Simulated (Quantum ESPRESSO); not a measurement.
# Al2Se2, 1 layer: a series in biaxial strain, part 4 of 8

Aim: how the results for Al2Se2, 1 layer change with biaxial strain.

Quantum ESPRESSO 7.5; plane-wave DFT, PBE, GBRV ultrasoft pseudopotentials.

So far. Step 2 (Relaxing cell and ions of the reference):  The last row is no step: it is a fresh SCF in the final cell with a new plane-wave basis, +0 meV from the row before. Step 3 (Relaxing the ions, -4 %): The relaxation lowers the energy by 11 meV an atom.

**6. Bands along a path, -4 %**

Bands along a path place the edges.

m0.bands.in reads:

```
&control
  prefix = 'm0.bands'
  outdir = './out'
  pseudo_dir = './pseudo'
  calculation = 'bands'
/
&system
  ibrav = 0
  nat = 4
  ntyp = 2
  ecutwfc = 40
  ecutrho = 200
  occupations = 'smearing'
  smearing = 'fd'
  degauss = 0.002
  nbnd = 15
/
&electrons
  conv_thr = 1e-07
  mixing_beta = 0.4
  electron_maxstep = 120
  mixing_mode = 'plain'
/
ATOMIC_SPECIES
  Se  78.9710  se_pbe_v1.uspp.F.UPF
  Al  26.9815  al_pbe_v1.uspp.F.UPF
CELL_PARAMETERS angstrom
  3.62453193120000 0.00000000000000 0.00000000000000
  -1.81226596512000 3.13893672864000 0.00000000000000
  0.00000000000000 0.00000000000000 19.54041475200000
ATOMIC_POSITIONS crystal
  Se  0.333333333300 0.666666666700 0.370554742900
  Al  0.000000000000 0.000000000000 0.433796863300
  Al  0.000000000000 0.000000000000 0.566203136700
  Se  0.333333333300 0.666666666700 0.629445257100
K_POINTS crystal_b
4
  0.0000000000 0.0000000000 0.0000000000 12
  0.5000000000 0.0000000000 0.0000000000 12
  0.3333333333 0.3333333333 0.0000000000 12
  0.0000000000 0.0000000000 0.0000000000 1
```

On the command line:

```sh
cp -r out/m0.scf.save out/m0.bands.save
cp out/m0.scf.xml out/m0.bands.xml
OMP_NUM_THREADS=1 mpirun -n 4 pw.x -nk 4 -in m0.bands.in > m0.bands.out
```

What it wrote:

```text
[banner, memory and clock lines left out]
Program PWSCF v.7.5 starts

          URL

     Atomic positions and unit cell read from directory:
     ./out/m0.bands.save/

     Message from routine setup:
     using ibrav=0 with symmetry is DISCOURAGED, use correct ibrav instead

     G-vector sticks info

     bravais-lattice index     =            0
     lattice parameter (alat)  =       6.8494  a.u.
     unit-cell volume          =    1500.2543 (a.u.)^3
     number of atoms/cell      =            4
     number of atomic types    =            2
     number of electrons       =        18.00
     number of Kohn-Sham states=           15
     kinetic-energy cutoff     =      40.0000  Ry
     charge density cutoff     =     200.0000  Ry
     Exchange-correlation= SLA  PW   PBE  PBE
                           (   1   4   3   4   0   0   0)

     celldm(1)=   6.849373  celldm(2)=   0.000000  celldm(3)=   0.000000
     celldm(4)=   0.000000  celldm(5)=   0.000000  celldm(6)=   0.000000

     crystal axes: (cart. coord. in units of alat)
               a(1) = (   1.000000   0.000000   0.000000 )
               a(2) = (  -0.500000   0.866025   0.000000 )
               a(3) = (   0.000000   0.000000   5.391155 )

     reciprocal axes: (cart. coord. in units 2 pi/alat)
               b(1) = (  1.000000  0.577350 -0.000000 )
               b(2) = (  0.000000  1.154701  0.000000 )
               b(3) = (  0.000000 -0.000000  0.185489 )

     PseudoPot. # 1 for Se read from file:
     ./pseudo/se_pbe_v1.uspp.F.UPF
     Pseudo is Ultrasoft + core correction, Zval =  6.0
     Generated by new atomic code, or converted to UPF format
     Using radial grid of  877 points,  6 beta functions with:
                l(1) =   0
                l(2) =   0
                l(3) =   1
                l(4) =   1
                l(5) =   2
                l(6) =   2
     Q(r) pseudized with  8 coefficients,  rinner =    1.300   1.300   1.300
                                                       1.300   1.300

     PseudoPot. # 2 for Al read from file:
     ./pseudo/al_pbe_v1.uspp.F.UPF
     Pseudo is Ultrasoft + core correction, Zval =  3.0
     Generated by new atomic code, or converted to UPF format
     Using radial grid of  893 points,  3 beta functions with:
                l(1) =   0
                l(2) =   1
                l(3) =   2
     Q(r) pseudized with  8 coefficients,  rinner =    0.900   0.900   0.900
                                                       0.900   0.900

     atomic species   valence    mass     pseudopotential
     Se                6.00    78.97100     Se( 1.00)
     Al                3.00    26.98150     Al( 1.00)

     12 Sym. Ops. (no inversion) found

   Cartesian axes

     site n.     atom                  positions (alat units)
         1        Se     tau(   1) = (   0.0000000   0.5773503   1.9977182  )
         2        Al     tau(   2) = (   0.0000000   0.0000000   2.3386663  )
         3        Al     tau(   3) = (   0.0000000   0.0000000   3.0524891  )
         4        Se     tau(   4) = (   0.0000000   0.5773503   3.3934372  )

     number of k points=    37  Fermi-Dirac smearing, width (Ry)=  0.0020
                       cart. coord. in units 2pi/alat
        k(    1) = (   0.0000000   0.0000000   0.0000000), wk =   0.0540541
        k(    2) = (   0.0416667   0.0240563   0.0000000), wk =   0.0540541
        k(    3) = (   0.0833333   0.0481125   0.0000000), wk =   0.0540541
        k(    4) = (   0.1250000   0.0721688   0.0000000), wk =   0.0540541
        k(    5) = (   0.1666667   0.0962250   0.0000000), wk =   0.0540541
        k(    6) = (   0.2083333   0.1202813   0.0000000), wk =   0.0540541
        k(    7) = (   0.2500000   0.1443376   0.0000000), wk =   0.0540541
        k(    8) = (   0.2916667   0.1683938   0.0000000), wk =   0.0540541
        k(    9) = (   0.3333333   0.1924501   0.0000000), wk =   0.0540541
        k(   10) = (   0.3750000   0.2165064   0.0000000), wk =   0.0540541
        k(   11) = (   0.4166667   0.2405626   0.0000000), wk =   0.0540541
        k(   12) = (   0.4583333   0.2646189   0.0000000), wk =   0.0540541
        k(   13) = (   0.5000000   0.2886751   0.0000000), wk =   0.0540541
        k(   14) = (   0.4861111   0.3127314   0.0000000), wk =   0.0540541
        k(   15) = (   0.4722222   0.3367877   0.0000000), wk =   0.0540541
        k(   16) = (   0.4583333   0.3608439   0.0000000), wk =   0.0540541
        k(   17) = (   0.4444444   0.3849002   0.0000000), wk =   0.0540541
        k(   18) = (   0.4305556   0.4089564   0.0000000), wk =   0.0540541
        k(   19) = (   0.4166667   0.4330127   0.0000000), wk =   0.0540541
        k(   20) = (   0.4027778   0.4570690   0.0000000), wk =   0.0540541
        k(   21) = (   0.3888889   0.4811252   0.0000000), wk =   0.0540541
        k(   22) = (   0.3750000   0.5051815   0.0000000), wk =   0.0540541
        k(   23) = (   0.3611111   0.5292377   0.0000000), wk =   0.0540541
        k(   24) = (   0.3472222   0.5532940   0.0000000), wk =   0.0540541
        k(   25) = (   0.3333333   0.5773503   0.0000000), wk =   0.0540541
        k(   26) = (   0.3055556   0.5292377   0.0000000), wk =   0.0540541
        k(   27) = (   0.2777778   0.4811252   0.0000000), wk =   0.0540541
        k(   28) = (   0.2500000   0.4330127   0.0000000), wk =   0.0540541
        k(   29) = (   0.2222222   0.3849002   0.0000000), wk =   0.0540541
        k(   30) = (   0.1944444   0.3367877   0.0000000), wk =   0.0540541
        k(   31) = (   0.1666667   0.2886751   0.0000000), wk =   0.0540541
        k(   32) = (   0.1388889   0.2405626   0.0000000), wk =   0.0540541
        k(   33) = (   0.1111111   0.1924501   0.0000000), wk =   0.0540541
        k(   34) = (   0.0833333   0.1443376   0.0000000), wk =   0.0540541
        k(   35) = (   0.0555556   0.0962250   0.0000000), wk =   0.0540541
        k(   36) = (   0.0277778   0.0481125   0.0000000), wk =   0.0540541
        k(   37) = (   0.0000000   0.0000000   0.0000000), wk =   0.0540541

     Dense  grid:    71795 G-vectors     FFT dimensions: (  32,  32, 180)

     Smooth grid:    51239 G-vectors     FFT dimensions: (  27,  27, 150)

     The potential is recalculated from file :
     ./out/m0.bands.save/charge-density

     negative rho (up, down):  3.177E-04 0.000E+00
     Starting wfcs are   16 randomized atomic wfcs

     Band Structure Calculation
     Davidson diagonalization with overlap

     ethr =  5.56E-10,  avg # of iterations = 61.1

     End of band structure calculation

          k = 0.0000 0.0000 0.0000 (  6351 PWs)   bands (ev):

   -14.7821 -14.6999  -7.0013  -4.9086  -1.9295  -1.8055  -1.8055  -1.7502
    -1.7502   1.9227   2.7651   3.8151   3.8436   4.1415   4.1415

          k = 0.0417 0.0241 0.0000 (  6338 PWs)   bands (ev):

   -14.7660 -14.6842  -6.9837  -4.8948  -2.0402  -1.9040  -1.8363  -1.8288
    -1.7793   2.0361   2.9002   3.8037   3.8892   4.0544   4.1766

          k = 0.0833 0.0481 0.0000 (  6352 PWs)   bands (ev):

   -14.7182 -14.6376  -6.9320  -4.8558  -2.4033  -2.2993  -1.9239  -1.8620
    -1.8161   2.2999   3.1694   3.6821   3.9982   4.0257   4.2677

          k = 0.1250 0.0722 0.0000 (  6364 PWs)   bands (ev):

   -14.6400 -14.5616  -6.8499  -4.8002  -2.9076  -2.8157  -2.0556  -1.9869
    -1.7809   2.5767   3.0064   3.8527   4.0465   4.1740   4.3763

          k = 0.1667 0.0962 0.0000 (  6378 PWs)   bands (ev):

   -14.5340 -14.4587  -6.7451  -4.7543  -3.4598  -3.3478  -2.2150  -2.1390
    -1.7392   2.5672   2.7703   3.9320   4.0709   4.4032   4.4539

          k = 0.2083 0.1203 0.0000 (  6408 PWs)   bands (ev):

   -14.4041 -14.3328  -6.6337  -4.7996  -3.9945  -3.7694  -2.3862  -2.3033
    -1.7049   2.0980   2.8222   3.7692   4.0530   4.4688   4.5428

          k = 0.2500 0.1443 0.0000 (  6400 PWs)   bands (ev):

   -14.2556 -14.1893  -6.5484  -5.0691  -4.4492  -3.9231  -2.5559  -2.4669
    -1.6968   1.6503   2.7244   3.5858   3.7883   4.4229   4.6485

          k = 0.2917 0.1684 0.0000 (  6424 PWs)   bands (ev):

   -14.0963 -14.0356  -6.5458  -5.4938  -4.7483  -3.8633  -2.7135  -2.6195
    -1.7388   1.2582   2.5447   3.3198   3.4776   4.3398   4.8064

          k = 0.3333 0.1925 0.0000 (  6436 PWs)   bands (ev):

   -13.9360 -13.8815  -6.6707  -5.9291  -4.8344  -3.7266  -2.8512  -2.7532
    -1.8529   0.9508   2.3479   3.0004   3.2101   4.2447   5.0889

          k = 0.3750 0.2165 0.0000 (  6442 PWs)   bands (ev):

   -13.7874 -13.7393  -6.8825  -6.3100  -4.7414  -3.5744  -2.9632  -2.8623
    -2.0419   0.7418   2.1641   2.6967   3.0095   4.1563   5.2621

          k = 0.4167 0.2406 0.0000 (  6416 PWs)   bands (ev):

   -13.6652 -13.6227  -7.0946  -6.6042  -4.5614  -3.4393  -3.0458  -2.9428
    -2.2741   0.6204   2.0065   2.4611   2.8770   4.0864   5.2175

          k = 0.4583 0.2646 0.0000 (  6422 PWs)   bands (ev):

   -13.5841 -13.5456  -7.2437  -6.7901  -4.3864  -3.3459  -3.0963  -2.9921
    -2.4806   0.5619   1.8934   2.3198   2.8046   4.0420   5.1536

          k = 0.5000 0.2887 0.0000 (  6430 PWs)   bands (ev):

   -13.5556 -13.5186  -7.2969  -6.8537  -4.3109  -3.3124  -3.1133  -3.0087
    -2.5673   0.5450   1.8512   2.2738   2.7819   4.0269   5.1267

          k = 0.4861 0.3127 0.0000 (  6438 PWs)   bands (ev):

   -13.5530 -13.5161  -7.2908  -6.8475  -4.3095  -3.3172  -3.1568  -3.0453
    -2.5629   0.5671   1.8835   2.3094   2.8225   3.9579   5.1605

          k = 0.4722 0.3368 0.0000 (  6438 PWs)   bands (ev):

   -13.5454 -13.5087  -7.2726  -6.8288  -4.3070  -3.3478  -3.2764  -3.1321
    -2.5511   0.6233   1.9590   2.4296   2.9446   3.7835   5.2396

          k = 0.4583 0.3608 0.0000 (  6432 PWs)   bands (ev):

   -13.5329 -13.4967  -7.2427  -6.7980  -4.3101  -3.4653  -3.4447  -3.1907
    -2.5345   0.6906   2.0400   2.6514   3.1439   3.5646   5.3333

          k = 0.4444 0.3849 0.0000 (  6429 PWs)   bands (ev):

   -13.5163 -13.4807  -7.2018  -6.7556  -4.3349  -3.6741  -3.6230  -3.1963
    -2.5150   0.7446   2.1153   2.9576   3.2650   3.4956   5.4300

          k = 0.4306 0.4090 0.0000 (  6419 PWs)   bands (ev):

   -13.4963 -13.4614  -7.1509  -6.7026  -4.4117  -3.9228  -3.7613  -3.1816
    -2.4942   0.7684   2.1907   3.0736   3.3061   3.8290   5.5302

          k = 0.4167 0.4330 0.0000 (  6425 PWs)   bands (ev):

   -13.4738 -13.4399  -7.0917  -6.6402  -4.5608  -4.1838  -3.8240  -3.1588
    -2.4744   0.7547   2.2711   2.8920   3.6358   4.2448   5.4290

          k = 0.4028 0.4571 0.0000 (  6413 PWs)   bands (ev):

   -13.4502 -13.4172  -7.0266  -6.5706  -4.7571  -4.4402  -3.8241  -3.1324
    -2.4580   0.7054   2.3578   2.7528   3.8522   4.6960   5.4171

          k = 0.3889 0.4811 0.0000 (  6423 PWs)   bands (ev):

   -13.4268 -13.3948  -6.9593  -6.4974  -4.9619  -4.6790  -3.7908  -3.1053
    -2.4480   0.6308   2.4496   2.6587   3.8847   5.1370   5.6330

          k = 0.3750 0.5052 0.0000 (  6425 PWs)   bands (ev):

   -13.4054 -13.3742  -6.8954  -6.4258  -5.1479  -4.8873  -3.7435  -3.0799
    -2.4463   0.5472   2.5424   2.6033   3.7896   5.4842   6.0133

          k = 0.3611 0.5292 0.0000 (  6421 PWs)   bands (ev):

   -13.3878 -13.3574  -6.8422  -6.3642  -5.2959  -5.0514  -3.6947  -3.0586
    -2.4530   0.4722   2.5763   2.6276   3.6604   5.6822   6.4536

          k = 0.3472 0.5533 0.0000 (  6413 PWs)   bands (ev):

   -13.3758 -13.3459  -6.8077  -6.3229  -5.3906  -5.1568  -3.6562  -3.0439
    -2.4640   0.4207   2.5668   2.6904   3.5577   5.7737   6.8646

          k = 0.3333 0.5774 0.0000 (  6411 PWs)   bands (ev):

   -13.3714 -13.3417  -6.7964  -6.3092  -5.4227  -5.1925  -3.6406  -3.0385
    -2.4703   0.4023   2.5653   2.7132   3.5191   5.7988   6.9057

          k = 0.3056 0.5292 0.0000 (  6403 PWs)   bands (ev):

   -13.3921 -13.3614  -6.8232  -6.3391  -5.3083  -5.0705  -3.7193  -3.0641
    -2.4247   0.4769   2.5609   2.6571   3.6473   5.7459   6.7143

          k = 0.2778 0.4811 0.0000 (  6413 PWs)   bands (ev):

   -13.4596 -13.4257  -6.8401  -6.3453  -5.0258  -4.7832  -3.9421  -3.1470
    -2.2800   0.6832   2.5408   2.6136   3.9035   5.6668   6.1742

          k = 0.2500 0.4330 0.0000 (  6433 PWs)   bands (ev):

   -13.5754 -13.5360  -6.7878  -6.2495  -4.6486  -4.4125  -4.2276  -3.2857
    -2.0837   0.9797   2.5310   2.6738   4.1449   5.5468   5.6487

          k = 0.2222 0.3849 0.0000 (  6433 PWs)   bands (ev):

   -13.7314 -13.6850  -6.6686  -6.0311  -4.4864  -4.2159  -3.9986  -3.4641
    -1.8948   1.3185   2.5916   2.8388   4.2693   5.1790   5.3537

          k = 0.1944 0.3368 0.0000 (  6411 PWs)   bands (ev):

   -13.9132 -13.8593  -6.5399  -5.7010  -4.6198  -3.7607  -3.6569  -3.5643
    -1.7548   1.6582   2.7786   3.0625   4.2492   4.8059   5.1568

          k = 0.1667 0.2887 0.0000 (  6397 PWs)   bands (ev):

   -14.1043 -14.0432  -6.4896  -5.2967  -4.5367  -3.8139  -3.3045  -3.1387
    -1.6827   1.9872   3.0906   3.2432   4.1508   4.6112   4.9515

          k = 0.1389 0.2406 0.0000 (  6391 PWs)   bands (ev):

   -14.2894 -14.2219  -6.5504  -4.9178  -4.2118  -3.8431  -2.8743  -2.7394
    -1.6737   2.3264   3.2348   3.4448   4.0939   4.6383   4.6944

          k = 0.1111 0.1925 0.0000 (  6367 PWs)   bands (ev):

   -14.4558 -14.3829  -6.6731  -4.7506  -3.7127  -3.5681  -2.4963  -2.3904
    -1.7066   2.6963   3.0329   3.6821   4.1292   4.4203   4.6593

          k = 0.0833 0.1443 0.0000 (  6367 PWs)   bands (ev):

   -14.5940 -14.5170  -6.8031  -4.7738  -3.1259  -3.0350  -2.1926  -2.1101
    -1.7572   2.7391   3.1013   3.6379   4.1544   4.1910   4.5454

          k = 0.0556 0.0962 0.0000 (  6359 PWs)   bands (ev):

   -14.6971 -14.6172  -6.9096  -4.8396  -2.5400  -2.4425  -1.9756  -1.9090
    -1.8047   2.3975   3.3234   3.5232   4.0351   4.0482   4.3440

          k = 0.0278 0.0481 0.0000 (  6347 PWs)   bands (ev):

   -14.7607 -14.6790  -6.9779  -4.8903  -2.0814  -1.9516  -1.8476  -1.8289
    -1.7896   2.0708   2.9423   3.7927   3.9039   4.0332   4.1908

          k = 0.0000 0.0000 0.0000 (  6351 PWs)   bands (ev):

   -14.7821 -14.6999  -7.0013  -4.9086  -1.9295  -1.8055  -1.8055  -1.7502
    -1.7502   1.9227   2.7651   3.8151   3.8436   4.1415   4.1415

     XML data file, pseudopotentials, collected wavefunctions

                                        0.00s GPU  (     702 calls)
```

The job ended after 25 s (4 MPI ranks of Arm Neoverse V1, shared host; peak memory 0.32 GiB; 1.7 min of CPU time).

Read from the output:

- valence top, on the run's zero: -1.674 eV
- conduction bottom, on the run's zero: 0.4023 eV
- gap by band count: 2.076 eV

Band numbers count within the set of bands kept for display. The electronic bands at the labelled points (eV, zero at the highest filled level of the SCF mesh; v1 is the highest filled band, c1 the lowest empty one):

```
  point     v4     v3     v2     v1    c1    c2    c3    c4
      Γ  -0.12  -0.12  -0.07  -0.07  3.61  4.45  5.50  5.53
halfway  -2.24  -0.87  -0.78  -0.01  3.33  4.41  5.27  5.47
      M  -1.63  -1.43  -1.33  -0.88  2.23  3.53  3.96  4.46
halfway  -2.50  -2.14  -1.48  -0.79  2.44  3.95  4.57  5.32
      K  -3.51  -1.96  -1.36  -0.79  2.09  4.25  4.40  5.20
halfway  -2.13  -1.62  -1.46   0.00  3.67  4.77  4.93  5.83
      Γ  -0.12  -0.12  -0.07  -0.07  3.61  4.45  5.50  5.53
```

Along this path the valence top lies between K and Γ and the conduction bottom at K.

(Part 4 of 8 ends here.)

[Logs are printed without paths, hosts, clocks, repeated set-up lines and the standing remarks that a program may print on its own settings, such as how far it seeks lower states.]

[Hosts, paths, dates, database ids (printed as entryN), source tags and the programs' standing remarks are cut or masked in the printed files.]

[Maps of the electrostatic potential energy from the unnamed code leave out the sawtooth potential of an applied field or a dipole correction, so their vacuum need not be flat; planar profiles and work functions include it.]
